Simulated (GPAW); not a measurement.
GPAW run on Cs3LiCl4 (Amm2, 8 atoms in the cell): self-consistent single point.

Method: optB88-vdW, GPAW PAW datasets PBE (gpaw-data 1.0.1) (plane waves; GPAW).

```
Cs3LiCl4
1.0
   10.34446     0.00000     0.00000
    0.00000     2.22528     6.67320
    0.00000    -2.22528     6.67320
Cs Li Cl
3 1 4
Cartesian
  2.38233   0.00000   4.31209
  7.96213   0.00000   4.31209
  5.17223   0.00000   1.25470
  0.00000   0.00000   7.24897
  5.17223   0.00000  11.08339
  2.27237   0.00000   8.11755
  8.07209   0.00000   8.11755
  0.00000   0.00000  12.45580
```

Reference input (self-consistent single point, DFT PBEsol, plane waves, GPAW PAW datasets PBEsol (made by gpaw-setup)): mode = pw; ecut = 600 eV; xc = PBEsol; kpts = 2 3 3; mesh shift (steps) = 0 0 0; occupations.name = fixed-uniform; nbands = -4; convergence.density = 1e-05 e/electron; convergence.bands = -2; symmetry.symmorphic = false; symmetry.tolerance = 0.0005; maxiter = 120. This run's input differs from it in these lines:

```diff
@@ -19,3 +19,3 @@
 calc = GPAW(mode={'name': 'pw', 'ecut': 600},
-            xc='PBEsol',
+            xc={'name': 'optB88-vdW', 'backend': 'libvdwxc'},
             kpts={'size': (2, 3, 3), 'gamma': True},
```

Its files differ too (potentials: GPAW PAW datasets PBE (gpaw-data 1.0.1)).

The program printed (abridged):

```
     iter     time        total  log10-change:
                         energy   eigst   dens
iter:   1 --:--:--  -182.157197   -0.33
iter:   2 --:--:--  -181.854329   -1.18  -1.15
iter:   3 --:--:--  -180.790079   -1.23  -1.20
iter:   4 --:--:--  -180.571843   -1.42  -1.41
iter:   5 --:--:--  -180.634812   -1.78  -1.53
iter:   6 --:--:--  -180.543553   -1.92  -1.79
iter:   7 --:--:--  -180.532058   -2.24  -2.08
iter:   8 --:--:--  -180.575114   -2.42  -2.14
iter:   9 --:--:--  -180.531381   -2.31  -1.96
iter:  10 --:--:--  -180.527884   -2.51  -2.43
iter:  11 --:--:--  -180.527811c  -2.66  -2.86
   [... lines left out ...]
iter:  32 --:--:--  -180.527879c  -4.64  -4.94
iter:  33 --:--:--  -180.527879c  -4.60  -4.99
iter:  34 --:--:--  -180.527879c  -4.72  -5.07c
iter:  35 --:--:--  -180.527879c  -4.79  -5.16c
iter:  36 --:--:--  -180.527879c  -4.92  -6.00c
iter:  37 --:--:--  -180.527879c  -4.93  -6.30c
iter:  38 --:--:--  -180.527879c  -5.14  -6.36c
   [... 27 lines left out ...]
iter:  66 --:--:--  -180.527879c  -7.21  -10.02c
iter:  67 --:--:--  -180.527879c  -7.26  -10.14c
iter:  68 --:--:--  -180.527879c  -7.33  -10.26c
iter:  69 --:--:--  -180.527879c  -7.38  -10.30c
iter:  70 --:--:--  -180.527879c  -7.63c -10.34c
Converged after 70 iterations.

Dipole moment: (-0.000000, -0.000000, -8.782718) |e|*Ang

Energy contributions relative to reference atoms: (reference = -685822.814861)

Kinetic:        +31.046707
Potential:      -30.728774
External:        +0.000000
XC:            -180.092723
Entropy (-ST):   +0.000000
Local:           -0.753089
SIC:             +0.000000
--------------------------
Free energy:   -180.527879
Extrapolated:  -180.527879

Non-local optB88 correlation energy: 11.921529
Semilocal GGA_X_OPTB88_VDW+LDA_C_PW energy: -760.391902
(Not including atomic contributions)
Showing only first 2 kpts
 Kpt  Band  Eigenvalues  Occupancy
  0    26      0.18791    2.00000
  0    27      0.27422    2.00000
  0    28      4.71061    0.00000
  0    29      5.90801    0.00000

  1    26      0.12531    2.00000
   [... lines left out ...]
Fermi level: 2.49242
Gap: 4.436 eV
   [... lines left out ...]
  2 Cs    0.00000    0.00000   -0.01116
  3 Li    0.00000    0.00000    0.05396
  4 Cl    0.00000    0.00000   -0.00538
  5 Cl    0.00035    0.00000   -0.00271
  6 Cl   -0.00035    0.00000   -0.00271
  7 Cl    0.00000    0.00000   -0.03953

Stress tensor:
     0.010984     0.000000     0.000000
     0.000000     0.010233     0.000000
     0.000000     0.000000     0.009977
Stress (GPa, Voigt): [1.7598 1.6395 1.5986 0.     0.     0.    ]
```

The run converged in 70 iterations. GPAW prints stress with tension positive. Against the reference run the pressure hardly changes (-1.71 to -1.67 GPa), the largest force goes from 0.027 to 0.054 eV/Å and the gap on the mesh goes from 4.480 to 4.436 eV.

The starting cell comes from a database of computed structures (which also holds hypothetical and non-ambient phases and stackings), without a prior relaxation at this level. Its lattice was rescaled by a random factor within 2.5 % of one.

Cost on one core of a shared machine: roughly 5 min.
